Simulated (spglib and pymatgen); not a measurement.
Space group Fm-3m (No. 225); a = 6.464 Å, b = 6.464 Å, c = 6.464 Å, α = 90.00°, β = 90.00°, γ = 90.00°

```tsv
atom	site	symmetry	x	y	z
Nb	8c	-43m	0.2500	0.2500	0.2500
Nb	4b	m-3m	0.5000	0.5000	0.5000
Ru	4a	m-3m	0.0000	0.0000	0.0000
```

### Question
Describe the stacking of atomic layers parallel to (110) and the surface mesh of an ideal cut.

### Answer
Surface mesh 4.571 Å × 6.464 Å, angle 90.0°, area 29.54 Å². The stacking repeats (up to a lateral shift) every 2.285 Å. Layers (atoms within 0.1 Å grouped), per mesh:

| layer | height (Å) | atoms | gap to next (Å) |
|---|---|---|---|
| 1 | 0.00 | Nb3 Ru | 2.29 |

The structure is the DFT-relaxed one (GGA, GGA+U or r2SCAN) of Materials Project entry mp-977434. Worked out with spglib and pymatgen to 0.01 Å.
